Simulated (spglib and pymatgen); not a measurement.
Mn3B4: a form to analyse

```cif
data_B8Mn6
_chemical_formula_sum 'Mn6 B8'
_space_group_name_H-M_alt 'Immm'
_space_group_IT_number 71
_space_group_name_Hall '-I 2 2'
_cell_length_a 2.94416
_cell_length_b 3.00672
_cell_length_c 12.88332
_cell_angle_alpha 90.000
_cell_angle_beta 90.000
_cell_angle_gamma 90.000
loop_
_atom_site_label
_atom_site_type_symbol
_atom_site_symmetry_multiplicity
_atom_site_Wyckoff_symbol
_atom_site_fract_x
_atom_site_fract_y
_atom_site_fract_z
_atom_site_occupancy
Mn1 Mn 4 j 0.50000 0.00000 0.18733 1
Mn2 Mn 2 a 0.00000 0.00000 0.00000 1
B1 B 4 i 0.00000 0.00000 0.43335 1
B2 B 4 j 0.00000 0.50000 0.14166 1
```

Problem. Compute the powder pattern for Co Kα radiation (λ = 1.79026 Å).

Solution. Simulated powder pattern, Co Kα, λ = 1.79026 Å (kinematic, ideal powder, no thermal factors, no anomalous dispersion; the 30 strongest lines at most, above 1 %, up to 2θ = 90°):

| 2θ (°) | d (Å) | I/Imax (%) | hkl |
|---|---|---|---|
| 15.98 | 6.442 | 4.9 | (002) |
| 32.27 | 3.221 | 6.9 | (004) |
| 35.60 | 2.928 | 40 | (011) |
| 42.62 | 2.463 | 6.6 | (013) |
| 43.26 | 2.428 | 85 | (103) |
| 49.28 | 2.147 | 25 | (006) |
| 50.37 | 2.104 | 8.5 | (110) |
| 53.18 | 2.000 | 100 | (112) |
| 54.45 | 1.957 | 62 | (015) |
| 54.99 | 1.939 | 3.9 | (105) |
| 61.09 | 1.761 | 14 | (114) |
| 67.54 | 1.610 | 1.9 | (008) |
| 70.00 | 1.561 | 15 | (107) |
| 73.09 | 1.503 | 16 | (020) |
| 73.12 | 1.503 | 3.1 | (116) |
| 74.90 | 1.472 | 15 | (200) |
| 82.16 | 1.362 | 1.0 | (024) |
| 85.78 | 1.315 | 6.4 | (211) |
| 88.02 | 1.288 | 3.4 | (0 0 10) |
| 88.10 | 1.287 | 6.1 | (109) |
| 88.86 | 1.279 | 21 | (118) |
| 88.90 | 1.278 | 20 | (123) |

Coordinates from mp-10118 of the Materials Project (computed, not measured). By spglib and pymatgen, symprec 0.01 Å.
